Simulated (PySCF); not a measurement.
C₃H₈ClFSi, SMILES C[Si@H](F)CCCl. Geometry optimised at ωB97X-D3(BJ)/def2-SVP. The structure was generated by enumeration; whether it is a known compound was not checked. The values are those of a single conformer.

Computed equilibrium geometry at ωB97X-D3(BJ)/def2-SVP (PySCF confirms it by a frequency run) as Cartesian coordinates in Å (one conformer of several):
```xyz
14

C      2.7516    -0.6638     0.5478
Si     1.1207    -0.0068    -0.0766
F      0.9759     1.5291     0.4609
C     -0.3062    -1.0372     0.5948
C     -1.5535    -1.0318    -0.2781
Cl    -2.1132     0.6418    -0.5872
H      2.7594    -0.7099     1.6488
H      3.5863    -0.0205     0.2279
H      2.9365    -1.6796     0.1610
H      1.0811     0.0245    -1.5649
H     -0.5499    -0.6638     1.6043
H      0.0381    -2.0801     0.7178
H     -1.3583    -1.4834    -1.2613
H     -2.3928    -1.5671     0.1873
```
Charge 0, spin multiplicity 1.
